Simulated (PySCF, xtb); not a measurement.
Ligands exchanged one at a time, Si Br-OH. All species are isolated molecules in the gas phase. One relaxed conformer stands for each flexible species; it need not be the lowest. Strings in code marks are SMILES.

Quantity: redistribution energy (mixed species minus the weighted end members), in kcal/mol.

Level 1: B3LYP-D3(BJ)/def2-TZVP // PBE0-D4/def2-TZVP (PySCF)
Level 2: B3LYP/6-31G* // PBE0-D4/def2-TZVP (PySCF)
Level 3: HF/STO-3G // PBE0-D4/def2-TZVP (PySCF)
Level 4: GFN2-xTB (xtb)

```tsv
species	level 2	level 3	level 4
1 of 4 Br replaced by OH: `O[Si](Br)(Br)Br` (H–O–Si–Br torsion 180°)	-0.59	-0.13	-4.90
3 of 4 Br replaced by OH: `O[Si](Br)(O)O`	-1.25	0.05	-8.26
2 of 4 Br replaced by OH: `O[Si](O)(Br)Br` (H–O–Si–Br torsion -66°, Br–Si–O–H torsion -46°)	-1.18	-0.30	-8.19
```

Task: What does level 1 give for each, and how far do the other levels lie from it on average?

Result: 
- 1 of 4 Br replaced by OH: `O[Si](Br)(Br)Br` (H–O–Si–Br torsion 180°): 0.63
- 3 of 4 Br replaced by OH: `O[Si](Br)(O)O`: -0.51
- 2 of 4 Br replaced by OH: `O[Si](O)(Br)Br` (H–O–Si–Br torsion -66°, Br–Si–O–H torsion -46°): 0.40
Mean absolute difference from level 1, which has limits of its own, over these rows (drawn at random from the members that have all these levels): level 2 1.18 kcal/mol, level 3 0.67 kcal/mol, level 4 7.29 kcal/mol.
